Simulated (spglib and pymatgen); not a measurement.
```cif
data_Se8Ti6
_chemical_formula_sum 'Ti6 Se8'
_space_group_name_H-M_alt 'C2/m'
_space_group_IT_number 12
_space_group_name_Hall '-C 2y'
_cell_length_a 13.62768
_cell_length_b 3.60461
_cell_length_c 6.47724
_cell_angle_alpha 90.000
_cell_angle_beta 117.650
_cell_angle_gamma 90.000
loop_
_atom_site_label
_atom_site_type_symbol
_atom_site_symmetry_multiplicity
_atom_site_Wyckoff_symbol
_atom_site_fract_x
_atom_site_fract_y
_atom_site_fract_z
_atom_site_occupancy
Ti1 Ti 2 a 0.00000 0.00000 0.00000 1
Ti2 Ti 4 i 0.25249 0.00000 0.29648 1
Se1 Se 4 i 0.36495 0.00000 0.02906 1
Se2 Se 4 i 0.11235 0.00000 0.45201 1
```

Question: How many optical modes are there at Γ, of which symmetry, and which show in IR and Raman spectra?

Answer: Point group 2/m, 7 atoms in the primitive cell, 21 modes. Γ = 6Ag + 3Bg + 4Au + 8Bu. Acoustic: Au + 2Bu. IR active: 3Au + 6Bu. Raman active: 6Ag + 3Bg. Silent: none. (Labels as in phonopy's character tables, standard setting.)

Question: Which tensor components does the point group allow?

Answer: 
```
Quantity                                                                                                     Value
------------------------  ----------------------------------------------------------------------------------------
Point group                                                                                                    2/m
Centre of inversion                                                                                            yes
Chiral (Sohncke) group                                                                                          no
Spontaneous polarisation                                                                                 forbidden
Dielectric tensor                                                       4 independent; non-zero ε11, ε22, ε33, ε13
Piezoelectric tensor                                                                                      all zero
Elastic tensor            13 independent; non-zero C11, C12, C13, C15, C22, C23, C25, C33, C35, C44, C46, C55, C66
```

(Cartesian frame: b along y, a along x; Voigt indices.)

Coordinates from mp-1077978 of the Materials Project (computed, not measured). (spglib and pymatgen; tolerance 0.01 Å.)
